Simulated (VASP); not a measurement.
**A VASP study of PPb2 (AM05 + D4): structure first, properties next**

Aim: relax PPb2, then compute properties on the relaxed cell. The steps: rough relaxation of the start cell, relaxing cell and atoms (AM05 + D4), second relaxation, density, ELF and potential (AM05 + D4), bands along the symmetry lines (AM05 + D4), total and projected DOS (AM05 + D4), zone-centre phonons (AM05 + D4), band structure (TB-mBJ) and band structure (HSE06). The cell is invented: other elements were put on sites of a known structure type. It may not be a known or stable phase.

Method: AM05 with D4; plane waves and PAW (P, Pb_d), in the first sound run; inputs show where later runs differ, in VASP 6.6.1.

## (1) Starting point

Before any relaxation, the start is as follows. It takes space group P6mm (No. 183, hexagonal). Conventional cell: a = 4.627 Å, b = 4.627 Å, c = 5.287 Å, α = 90.00°, β = 90.00°, γ = 120.00°. Nearest to P lie 12 Pb at 3.72 to 3.79 Å. Nearest to Pb lie 3 Pb at 2.67 Å. Farther neighbours are not listed.

Structure file:

```xyz
3
Lattice="4.6266 0.0000 0.0000 -2.3133 4.0067 0.0000 0.0000 0.0000 5.2875" Properties=species:S:1:pos:R:3 pbc="T T T"
P     0.0000    0.0000    5.2705
Pb    2.3133    1.3356    2.5782
Pb    0.0000    2.6712    2.5782
```

## (2) Rough relaxation of the start cell

The start is only an estimate, so a cheap relaxation brings it near a minimum before any careful run. AM05 is built from the electron gas and the surface model, and does well on lattice constants. A dispersion term adds the long-range attraction that semilocal functionals lack. D4 lets the coefficients depend on atomic charges too.

The input, INCAR:

```
SYSTEM = PPb2
PREC = Normal
ENCUT = 400
EDIFF = 1E-05
NELM = 60
ISMEAR = -1
SIGMA = 0.05
LREAL = .FALSE.
ALGO = Fast
GGA = AM
IVDW = 13
NBANDS = 22
LORBIT = 11
LWAVE = .FALSE.
LCHARG = .FALSE.
IBRION = 2
NSW = 40
ISIF = 3
EDIFFG = -0.04
```

The input, POSCAR:

```
PPb2
1.0
    4.6265748400      0.0000000000      0.0000000000
   -2.3132874200      4.0067313400      0.0000000000
    0.0000000000      0.0000000000      5.2874868900
P Pb
1 2
Direct
    0.0000000000      0.0000000000      0.9967861200
    0.6666666700      0.3333333300      0.4876069400
    0.3333333300      0.6666666700      0.4876069400
```

The input, KPOINTS:

```
Automatic mesh
0
Gamma
4 4 3
0 0 0
```

PAW data sets: P and Pb_d (PBE family, release 64).

Started as:

```
mpirun -np 1 vasp_std
```

The program printed:

```text
[banner, memory and clock lines left out]
running    1 mpi-ranks, on    1 nodes
[...]
|                                                                             |
|               ----> ADVICE to this user running VASP <----                  |
|                                                                             |
|     You enforced a specific xc type in the INCAR file but a different       |
|     [... a line on the potential file left out ...]
|     I HOPE YOU KNOW WHAT YOU ARE DOING!                                     |
|                                                                             |

 LDA part: xc-table for (Slater+PW92), standard interpolation
 POSCAR, INCAR and KPOINTS ok, starting setup
[...]
entering main loop
       N       E                     dE             d eps       ncg     rms          rms(c)
DAV:   1     0.304513734567E+03    0.30451E+03   -0.13478E+04   352   0.129E+03
DAV:   2     0.172606102228E+02   -0.28725E+03   -0.27993E+03   352   0.381E+02
DAV:   3    -0.803096268869E+01   -0.25292E+02   -0.24313E+02   454   0.139E+02
DAV:   4    -0.893036372612E+01   -0.89940E+00   -0.89613E+00   412   0.305E+01
[...]
RMM:  10    -0.878080338591E+01   -0.15005E-03   -0.12897E-03   405   0.339E-01    0.519E-02
RMM:  11    -0.878086478125E+01   -0.61395E-04   -0.37680E-04   403   0.159E-01    0.262E-02
RMM:  12    -0.878086835837E+01   -0.35771E-05   -0.69867E-05   331   0.798E-02
   1 F= -.94847740E+01 E0= -.94668012E+01  d E =-.948477E+01
[... from here on, the cycles between the ionic steps are left out ...]
   2 F= -.10631386E+02 E0= -.10615992E+02  d E =-.114661E+01
   4 F= -.11177549E+02 E0= -.11157775E+02  d E =-.539371E+00
   7 F= -.92583361E+01 E0= -.92546613E+01  d E =0.137984E+01
  10 F= -.11751369E+02 E0= -.11736792E+02  d E =-.111319E+01
  13 F= -.11810206E+02 E0= -.11800254E+02  d E =-.442741E-01
  16 F= -.11942998E+02 E0= -.11934148E+02  d E =-.131658E+00
  19 F= -.11943250E+02 E0= -.11934510E+02  d E =-.150522E-03
  22 F= -.11943864E+02 E0= -.11935093E+02  d E =-.526340E-04
  25 F= -.11945041E+02 E0= -.11936230E+02  d E =-.122899E-02
  28 F= -.11958290E+02 E0= -.11949363E+02  d E =-.144779E-01
  31 F= -.11973267E+02 E0= -.11964726E+02  d E =-.294551E-01
  34 F= -.11973609E+02 E0= -.11965136E+02  d E =-.113029E-03
  37 F= -.11975687E+02 E0= -.11967260E+02  d E =-.219079E-02
  39 F= -.11977587E+02 E0= -.11969276E+02  d E =-.409080E-02
  40 F= -.11977919E+02 E0= -.11969574E+02  d E =-.442363E-02
[...]
```

Run time: 3.4 min. Hardware: 1 MPI rank of AMD EPYC 7R43, shared host; peak memory 0.12 GiB.

Lines that name or quote the potential files are left out of all logs, and their timing lines are given in words.

From OUTCAR (step 2):

```text
 k-point     1 :       0.0000    0.0000    0.0000
  band No.  band energies     occupation
    ...
     13       1.3204      2.00000
     14       4.9896      2.00000
     15       4.9896      2.00000
     16       5.3747      2.00000
     17       5.3747      2.00000
     18      10.6572      0.00000
     19      13.3457      0.00000
     20      15.2691      0.00000
     21      15.2691      0.00000
     22      17.8629      0.00000

  DFT-D4 for vdW energy calculation

  Edisp (eV):   -0.82144

  Total       0.55330     0.55330     3.97828     0.00000     0.00000    -0.00000
  in kB      12.53614    12.53614    90.13554     0.00000     0.00000    -0.00000
  external pressure =       38.40 kB  Pullay stress =        0.00 kB

 POSITION                                       TOTAL-FORCE (eV/Angst)
 -----------------------------------------------------------------------------------
     -0.00000     -0.00000      0.31312        -0.000000     -0.000000      0.252599
      2.58500      1.49245      1.32813         0.000000      0.000000     -0.126299
     -0.00000      2.98490      1.32813         0.000000      0.000000     -0.126299
 -----------------------------------------------------------------------------------
    total drift:                                0.000001      0.000001     -0.021447

  FREE ENERGIE OF THE ION-ELECTRON SYSTEM (eV)
  ---------------------------------------------------
  free  energy   TOTEN  =       -11.9779194962 eV

  energy  without entropy=      -11.9612291157  energy(sigma->0) =      -11.96957431

[... 19 further parts left out ...]
[key lines of the parts left out:]
E-fermi :   8.1370
```

The relaxation used up its NSW steps before forces and stress met EDIFFG.

The next step goes on from the cell that it reached.

## (3) Relaxing cell and atoms (AM05 + D4)

Properties are meant for the cell that this level of theory prefers, so cell and atoms are relaxed first (ISIF = 3) until forces and stress are small; EDIFFG sets the threshold.

The input, INCAR:

```
SYSTEM = PPb2
PREC = Accurate
ENCUT = 400
EDIFF = 1E-06
NELM = 100
ISMEAR = -1
SIGMA = 0.05
LREAL = .FALSE.
ALGO = Normal
GGA = AM
IVDW = 13
NBANDS = 22
LORBIT = 11
LWAVE = .FALSE.
LCHARG = .FALSE.
IBRION = 2
NSW = 60
ISIF = 3
EDIFFG = -0.01
```

The input, POSCAR:

```
PPb2
1.0
    5.1699971268      0.0000000000      0.0000000000
   -2.5849985634      4.4773488442      0.0000000000
    0.0000000000      0.0000000000      3.0549108242
P Pb
1 2
Direct
    0.0000000000      0.0000000000      0.1024979041
    0.6666666700      0.3333333300      0.4347510480
    0.3333333300      0.6666666700      0.4347510480
```

The input, KPOINTS:

```
Automatic mesh
0
Gamma
5 5 7
0 0 0
```

Started as:

```
mpirun -np 1 vasp_std
```

The program printed:

```text
[banner, memory and clock lines left out]
running    1 mpi-ranks, on    1 nodes
 distrk:  each k-point on    1 cores,    1 groups
 distr:  one band on    1 cores,    1 groups

 POSCAR found type information on POSCAR P Pb
 POSCAR found :  2 types and       3 ions
 [... a notice as in an earlier step ...]

 LDA part: xc-table for (Slater+PW92), standard interpolation
 POSCAR, INCAR and KPOINTS ok, starting setup
 FFT: planning ... GRIDC
 FFT: planning ... GRID_SOFT
 FFT: planning ... GRID
 WAVECAR not read
 entering main loop
       N       E                     dE             d eps       ncg     rms          rms(c)
DAV:   1     0.302817790164E+03    0.30282E+03   -0.13726E+04   880   0.145E+03
DAV:   2     0.110740139557E+02   -0.29174E+03   -0.28474E+03   892   0.400E+02
DAV:   3    -0.107301119598E+02   -0.21804E+02   -0.21229E+02  1130   0.136E+02
DAV:   4    -0.114455657137E+02   -0.71545E+00   -0.71422E+00  1030   0.266E+01
DAV:   5    -0.114790203793E+02   -0.33455E-01   -0.33454E-01  1240   0.536E+00    0.255E+00
DAV:   6    -0.114003598906E+02    0.78660E-01   -0.13601E-01  1232   0.455E+00    0.143E+00
DAV:   7    -0.113883753621E+02    0.11985E-01   -0.35861E-02  1190   0.157E+00    0.608E-01
DAV:   8    -0.113857078188E+02    0.26675E-02   -0.49584E-03  1226   0.460E-01    0.825E-02
DAV:   9    -0.113855991882E+02    0.10863E-03   -0.40998E-04  1082   0.185E-01    0.445E-02
DAV:  10    -0.113855972332E+02    0.19550E-05   -0.95127E-05  1120   0.122E-01    0.101E-02
DAV:  11    -0.113855969089E+02    0.32425E-06   -0.10396E-05  1072   0.363E-02    0.882E-03
DAV:  12    -0.113855965238E+02    0.38511E-06   -0.55055E-07   556   0.616E-03
   1 F= -.12207034E+02 E0= -.12203195E+02  d E =-.122070E+02
 curvature:   0.00 expect dE= 0.000E+00 dE for cont linesearch  0.000E+00
 trial: gam= 0.00000 g(F)=  0.879E-02 g(S)=  0.327E+00 ort = 0.000E+00 (trialstep = 0.100E+01)
 search vector abs. value=  0.335E+00
 bond charge predicted
       N       E                     dE             d eps       ncg     rms          rms(c)
DAV:   1    -0.147995212459E+02   -0.34139E+01   -0.12179E+02  1054   0.182E+02    0.877E+00
DAV:   2    -0.122160360823E+02    0.25835E+01   -0.60784E+00  1048   0.382E+01    0.386E+00
DAV:   3    -0.115671687175E+02    0.64887E+00   -0.23952E+00  1134   0.226E+01    0.716E-01
DAV:   4    -0.115604116560E+02    0.67571E-02   -0.11483E-01  1178   0.367E+00    0.326E-01
DAV:   5    -0.115576601472E+02    0.27515E-02   -0.10064E-02  1220   0.871E-01    0.958E-02
DAV:   6    -0.115577766333E+02   -0.11649E-03   -0.13338E-03  1092   0.374E-01    0.343E-02
DAV:   7    -0.115577722850E+02    0.43484E-05   -0.16219E-04  1296   0.147E-01    0.134E-02
DAV:   8    -0.115577722253E+02    0.59638E-07   -0.64438E-06  1030   0.207E-02
   2 F= -.12315737E+02 E0= -.12311384E+02  d E =-.108703E+00
[... from here on, the cycles between the ionic steps are left out ...]
   3 F= -.12326940E+02 E0= -.12323426E+02  d E =-.119906E+00
   4 F= -.12343214E+02 E0= -.12339154E+02  d E =-.162733E-01
   5 F= -.12349067E+02 E0= -.12344126E+02  d E =-.221271E-01
   6 F= -.12358573E+02 E0= -.12353510E+02  d E =-.950575E-02
   7 F= -.12386183E+02 E0= -.12380927E+02  d E =-.371162E-01
   8 F= -.12436894E+02 E0= -.12432888E+02  d E =-.878267E-01
   9 F= -.12502768E+02 E0= -.12498834E+02  d E =-.153701E+00
  10 F= -.12480380E+02 E0= -.12475122E+02  d E =-.131312E+00
  11 F= -.12518647E+02 E0= -.12514153E+02  d E =-.169580E+00
  12 F= -.12463825E+02 E0= -.12457528E+02  d E =0.548228E-01
  13 F= -.12535482E+02 E0= -.12531373E+02  d E =-.168345E-01
  14 F= -.12535508E+02 E0= -.12531402E+02  d E =-.168605E-01
  15 F= -.12535505E+02 E0= -.12531401E+02  d E =-.168576E-01
  16 F= -.12535854E+02 E0= -.12531724E+02  d E =-.349518E-03
  17 F= -.12536643E+02 E0= -.12532435E+02  d E =-.113852E-02
  18 F= -.12537069E+02 E0= -.12532718E+02  d E =-.156444E-02
  19 F= -.12537144E+02 E0= -.12532797E+02  d E =-.745147E-04
  20 F= -.12537347E+02 E0= -.12533015E+02  d E =-.278104E-03
  21 F= -.12537665E+02 E0= -.12533362E+02  d E =-.595531E-03
  22 F= -.12537947E+02 E0= -.12533709E+02  d E =-.877214E-03
  23 F= -.12537948E+02 E0= -.12533719E+02  d E =-.879131E-03
  24 F= -.12537993E+02 E0= -.12533776E+02  d E =-.444643E-04
 trial-energy change:   -0.000044  1 .order   -0.000050   -0.000058   -0.000042
 step:   0.8714(harm=  0.8714)  dis= 0.00319  next Energy=   -12.538054 (dE=-0.105E-03)
 bond charge predicted
       N       E                     dE             d eps       ncg     rms          rms(c)
DAV:   1    -0.117659027600E+02    0.31292E-03   -0.10507E-01  1308   0.288E+00    0.136E-01
DAV:   2    -0.117653924489E+02    0.51031E-03   -0.20734E-03  1242   0.643E-01    0.507E-02
DAV:   3    -0.117653030929E+02    0.89356E-04   -0.40552E-04  1210   0.294E-01    0.792E-03
DAV:   4    -0.117653036558E+02   -0.56292E-06   -0.13880E-05  1006   0.306E-02    0.433E-03
DAV:   5    -0.117653041032E+02   -0.44743E-06   -0.15488E-06   752   0.113E-02
  25 F= -.12538054E+02 E0= -.12533873E+02  d E =-.105848E-03
 curvature:  -3.22 expect dE=-0.468E-05 dE for cont linesearch -0.200E-05
 trial: gam=-0.06543 g(F)=  0.294E-06 g(S)=  0.116E-05 ort = 0.333E-04 (trialstep = 0.366E+00)
 search vector abs. value=  0.472E-05
 reached required accuracy - stopping structural energy minimisation
```

Wall time 5 min (1 MPI rank); peak memory 0.14 GiB.

OUTCAR, selected parts (step 3):

```text
  LATTYP: Found a hexagonal cell.
 ALAT       =     5.1699971268
 C/A-ratio  =     0.5908921706

The static configuration has the point symmetry C_6v.

 Found     20 irreducible k-points:

   k-points           NKPTS =     20   k-points in BZ     NKDIM =     20   number of bands    NBANDS=     22

   dimension x,y,z NGX =    36 NGY =   36 NGZ =   20
   dimension x,y,z NGXF=    72 NGYF=   72 NGZF=   40

   ENCUT  =  400.0 eV  29.40 Ry    5.42 a.u.   8.43  8.43  4.98*2*pi/ulx,y,z

   NELECT =      33.0000    total number of electrons

 E-fermi :   7.4287

 k-point     1 :       0.0000    0.0000    0.0000
  band No.  band energies     occupation
    ...
     13      -0.2312      2.00000
     14       4.0738      2.00000
     15       4.0738      2.00000
     16       4.5446      2.00000
     17       4.5446      2.00000
     18      10.5770      0.00000
     19      13.3154      0.00000
     20      13.3154      0.00000
     21      15.5853      0.00000
     22      15.7473      0.00000

 k-point     2 :       0.2000   -0.0000    0.0000
  band No.  band energies     occupation
    ...
     13      -0.8668      2.00000
     14       3.0642      2.00000
     15       3.9919      2.00000
     16       6.0279      2.00000
     17       6.6400      2.00000
     18      10.6566      0.00000
     19      11.4476      0.00000
     20      12.5690      0.00000
     21      15.5100      0.00000
     22      15.7984      0.00000

  DFT-D4 for vdW energy calculation

  Edisp (eV):   -0.77275

  Total      -0.00534    -0.00534    -0.00389    -0.00000    -0.00000    -0.00000
  in kB      -0.11329    -0.11329    -0.08262    -0.00000    -0.00000    -0.00000
  external pressure =       -0.10 kB  Pullay stress =        0.00 kB

  energy-cutoff  :      400.00
  volume of cell :       75.45
      direct lattice vectors                 reciprocal lattice vectors
     5.442682337 -0.000000000 -0.000000000     0.183732935  0.106078260 -0.000000000
    -2.721341168  4.713501163  0.000000000     0.000000000  0.212156519 -0.000000000
     0.000000000  0.000000000  2.941106615     0.000000000  0.000000000  0.340008076

 POSITION                                       TOTAL-FORCE (eV/Angst)
 -----------------------------------------------------------------------------------
      0.00000      0.00000      0.95746        -0.000000     -0.000000     -0.002016
      2.72134      1.57117      0.95065         0.000000      0.000000      0.001008
     -0.00000      3.14233      0.95065         0.000000      0.000000      0.001008
 -----------------------------------------------------------------------------------
    total drift:                               -0.000000     -0.000000     -0.002443

  FREE ENERGIE OF THE ION-ELECTRON SYSTEM (eV)
  ---------------------------------------------------
  free  energy   TOTEN  =       -12.5380543289 eV

  energy  without entropy=      -12.5296923974  energy(sigma->0) =      -12.53387336

 reached required accuracy - stopping structural energy minimisation

 total charge
# of ion       s       p       d       tot
------------------------------------------
    1        1.131   1.194   0.000   2.325
    2        1.362   0.847   9.824  12.034
    3        1.362   0.847   9.824  12.034
--------------------------------------------------
tot          3.855   2.888  19.649  26.392

[... 1 part as in an earlier step ...]

[... 7 further parts left out ...]
```

CONTCAR:

```
PPb2
   1.00000000000000
     5.4426823368959605   -0.0000000000000001   -0.0000000000000000
    -2.7213411684479802    4.7135011626087921    0.0000000000000000
     0.0000000000000000    0.0000000000000000    2.9411066146541525
  P               Pb
     1     2
Direct
     0.0000000000000000    0.0000000000000000    0.3255442094914119
     0.6666666699999979    0.3333333300000021    0.3232278953042956
     0.3333333300000021    0.6666666699999979    0.3232278953042956
```

This run has no spin polarisation. Its electron count is odd, so without a moment it is a metal by construction. The k-mesh is coarse for a metal. The PAW data sets were made with PBE, which is usual practice but a small mismatch for other functionals. The run keeps the 12 symmetry operations of its start, so it cannot find a distortion of lower symmetry.

The steps of the relaxation (22 of 25):

```tsv
step	energy less that of the first step (eV)	largest force (eV/Å)	pressure (GPa)	volume (Å³)
1	0.0000	0.3485	4.28	70.71
2	-0.1087	0.4382	-2.04	77.27
3	-0.1199	0.4221	-0.79	75.61
4	-0.1362	0.4128	-0.08	74.78
6	-0.1515	0.4161	0.96	73.73
7	-0.1791	0.3945	0.96	73.81
8	-0.2299	0.3355	0.98	73.97
9	-0.2957	0.1723	0.97	74.30
10	-0.2733	0.1285	0.85	74.92
11	-0.3116	0.0712	0.91	74.53
12	-0.2568	0.0069	-1.38	77.54
14	-0.3285	0.0452	-0.03	75.45
15	-0.3285	0.0454	-0.01	75.44
16	-0.3288	0.0406	0.00	75.48
17	-0.3296	0.0324	-0.15	75.63
18	-0.3300	0.0139	-0.36	75.93
19	-0.3301	0.0121	-0.39	75.92
20	-0.3303	0.0086	-0.37	75.87
22	-0.3309	0.0058	-0.16	75.62
23	-0.3309	0.0073	-0.14	75.59
24	-0.3310	0.0046	-0.11	75.56
25	-0.3310	0.0020	-0.01	75.45
```

```tsv
conventional cell, symmetrised	before	after	change
a (Å)	5.170	5.443	+5.3 %
b (Å)	5.170	5.443	+5.3 %
c (Å)	3.055	2.941	-3.7 %
volume (Å³/atom)	23.57	25.15	+6.7 %
```

The atoms that moved most (Å, as changes of fractional coordinates times the final cell):

```tsv
atom	dx	dy	dz	length
P1	0.000	0.000	0.656	0.656
Pb2	0.000	0.000	-0.328	0.328
Pb3	0.000	0.000	-0.328	0.328
```

Final coordinates:

```cif
data_structure
_symmetry_space_group_name_H-M 'P 1'
_symmetry_Int_Tables_number 1
_cell_length_a 5.4427
_cell_length_b 5.4427
_cell_length_c 2.9411
_cell_angle_alpha 90.000
_cell_angle_beta 90.000
_cell_angle_gamma 120.000
_cell_volume 75.45
loop_
_atom_site_label
_atom_site_type_symbol
_atom_site_fract_x
_atom_site_fract_y
_atom_site_fract_z
_atom_site_occupancy
P1 P 0.00000 0.00000 0.32554 1
Pb2 Pb 0.66667 0.33333 0.32323 1
Pb3 Pb 0.33333 0.66667 0.32323 1
```

This step gave:

* electrons: 33
* bands: 22
* irreducible k-points: 20
* symmetry operations: 12
* free energy (TOTEN): -12.54 eV
* energy at zero smearing: -12.53 eV
* Fermi energy: 7.429 eV
* pressure: -0.01031 GPa
* metallic: yes
* SCF cycles over all ionic steps: 157

It ends with a largest force of 0.002 eV/Å and a pressure of -0.01 GPa.

(Part 1 of 5 ends here.)

[Lines on the potential files, build, host, timing and source positions are cut from VASP's logs without a mark.]

[Logs are printed without paths, hosts, clocks, repeated set-up lines and the standing remarks that a program may print on its own settings, such as how far it seeks lower states.]

[Hosts, paths, dates, database ids (printed as entryN), source tags and the programs' standing remarks are cut or masked in the printed files.]

[A measured line is paired with the nearest computed mode of its activity, which favours agreement.]

[In band tables of VASP the shares of atoms and orbitals are scaled to a sum of 1 inside the atoms' spheres.]
